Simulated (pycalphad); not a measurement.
Computed with pycalphad from the COST 507 light-alloy database (1999), at 1 atm. These are 1990s assessments: newer ones move some temperatures and phases. Phase fractions are per mole of atoms.

Question: Give the equilibrium state of Zn-13.44Cu (at.%) at 197 °C.

Answer: hcp, fraction 0.948, with 14.2 Cu at.%; hcp (Zn), fraction 0.052, with 0.60 Cu at.%.

Question: Give the equilibrium state of Zn-13.44Cu (at.%) at 447 °C.

Answer: hcp, fraction 0.986, with 13.6 Cu at.%; liquid, fraction 0.014, with 2.4 Cu at.%.

In Cu-Zn the hcp model also describes the ε phase near CuZn₄.
